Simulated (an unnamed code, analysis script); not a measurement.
## Free-standing triangular Cr monolayer, spacing 2.432 Å: energy and field at fixed moment, checked by hand

For a free-standing triangular Cr monolayer, spacing 2.432 Å, rebuild E(M) from the holding fields alone, and find where a free run should settle.

Main program and level: unnamed code; PBE, PAW set soft_1.

## Step 1: The structure

The cell holds 1 atom: 1 Cr. Cell: a = 2.432 Å, b = 2.432 Å, c = 14.000 Å, α = 90.0°, β = 90.0°, γ = 120.0°. An idealised lattice of chosen spacing, in vacuum. Vacuum lies along c.

## Step 2: One of the runs

File input.yaml:

```yaml
crystal:
  lattice:
    - [2.432, 0.0, 0.0]
    - [-1.216, 2.106174, 0.0]
    - [0.0, 0.0, 14.0]
  atoms:
    - { symbol: Cr, position: [0.0, 0.0, 0.5], spin: 0.136 }
magnetization:
  spin_polarized: true
  initial_magnetization: 0.136
  spin_locking: { lock_magnetization: hard }
kpoints:
  mp_grid: { grid: [25, 25, 1] }
hamiltonian:
  xc: pbe
  pseudopotentials: { kind: paw, paw: { folder: soft_1 } }
scf:
  occupations: { method: fermi_dirac, width: 0.01 }
  max_iter: 120
  convergence: { dr2_threshold: 1.0e-08 }
  lower_state_search: "off"
basis:
  ecutwfc: 420.0
```

Launch:

```bash
> dft run input.yaml --threads 1 --pin off --max-ram 2560MiB --backend cpu --events-out ev --progress --plain --runs-dir out
```

Numbers of over 12 decimals in the logs are rounded to 6 here.

The program printed:

```text
Engine: dft, aarch64-unknown-linux-gnu
Pseudopotentials: kind: paw
Pseudopotential: Cr, paw, valence charge 14, recommended cutoff 420 eV (normal), soft_1/Cr.paw
Functional definition: PBE
  parameter kappa = 0.804
  parameter beta = 0.066725
  exchange = pbe_x(kappa = kappa, mu = beta*pi^2/3)
  correlation = pbe_c(beta = beta)
Crystal: 1 atoms, lattice volume = 71.711 Å³
[...]
E_nonlocal   = 44.611906
  E_hartree    = 3628.172154
  E_xc         = -113.494110
  E_vxc        = -144.223292  (∫ρ·V_xc dr)
  E_paw        = -1220.349009  (= ΣΔE_a)
  E_vpaw       = -272.933344  (= ΣTr[D̂ρ^β])
  E_aug_tail   = 0.000914  (compensation charges beyond the density's cutoff)
  E_ewald      = 1594.192976
  E_smearing   = -0.000769  (= −TS)
  E_closure    = 0.000000  (closes the sum)
  Σ components = -3375.420036   (vs F -3375.420036, Δ=0.00e0)
[key lines of the parts left out:]
SCF converged after 12 iterations
Magnetization: 0.1360 μB (7.0680 up, 6.9320 down)
Free energy (F): -3375.420036 eV
Fermi energy:    -1.144042 (↑ -1.126858, ↓ -1.161225) eV
```

Elapsed: 5.5 s, on 1 thread of Arm Neoverse V2, shared host; peak memory 0.34 GiB.

## Step 3: The table

The runs differ in the fixed total moment M alone. Energies count from a run without spin. The field is B = (E_F↑ − E_F↓)/2μB.

| M (μB a cell) | E (meV a cell) | B (T) |
| --- | --- | --- |
| 0.136 | 1.11 | 297 |
| 0.273 | 3.65 | 378 |
| 0.409 | 10.11 | 1012 |
| 0.545 | 17.97 | 853 |
| 0.682 | 24.70 | 982 |
| 0.818 | ? | 1435 |
| 0.955 | 44.89 | 1388 |
| 1.091 | 57.11 | 1585 |
| 1.227 | 69.09 | 1490 |
| 1.364 | 81.56 | 1791 |
| 1.5 | 96.00 | 1760 |

Wanted: E at M = 0.818 μB.

## Step 4: The relation

Moving δN electrons from the down to the up channel costs (E_F↑ − E_F↓) δN and raises M by 2 μB δN, so dE/dM = (E_F↑ − E_F↓)/2μB = B, and one tesla is 0.05788 meV per μB. Between neighbours the trapezoid rule gives ΔE ≈ ½ (B₁ + B₂) ΔM × 0.05788:

| from M | to M | ΔE by the rule (meV) | ΔE of the runs (meV) |
| --- | --- | --- | --- |
| 0.136 | 0.273 | 2.68 | 2.54 |
| 0.273 | 0.409 | 5.47 | 6.46 |
| 0.409 | 0.545 | 7.34 | 7.86 |
| 0.545 | 0.682 | 7.27 | 6.73 |
| 0.682 | 0.818 | 9.51 | ? |
| 0.818 | 0.955 | 11.19 | ? |
| 0.955 | 1.091 | 11.70 | 12.22 |
| 1.091 | 1.227 | 12.11 | 11.98 |
| 1.227 | 1.364 | 13.01 | 12.47 |
| 1.364 | 1.5 | 13.98 | 14.44 |

So E(0.818) ≈ 24.70 + ½ × (982 + 1435) × 0.136 × 0.05788 = 34.21 meV.

## Step 5: Results

```
predicted energy : 34.2 meV
computed energy  : 34.2 meV
```

What this shows: The rule predicts 34.21 meV, and the run gave 34.25 meV; the trapezoid rule takes B as linear between the points. The field is positive throughout, so E rises with M over the whole range and no moment in it is held without a field. Only parallel starts were used; spin–orbit coupling and spin fluctuations are left out. Energies are free energies at a smearing of 0.01 eV, and with partly filled levels differences shift, at times strongly, as the smearing goes to zero. The cell was taken as built, with atoms unrelaxed. In doubt: the program's search for lower states was switched off, so a lower magnetic state than those reached may exist.

[Logs and program files are shortened in this print: banners, set-up blocks, solver, clock and traceback lines can be left out without a mark of their own.]

[Logs are printed without paths, hosts, clocks, repeated set-up lines and the standing remarks that a program may print on its own settings, such as how far it seeks lower states.]

[Hosts, paths, dates, database ids (printed as entryN), source tags and the programs' standing remarks are cut or masked in the printed files.]
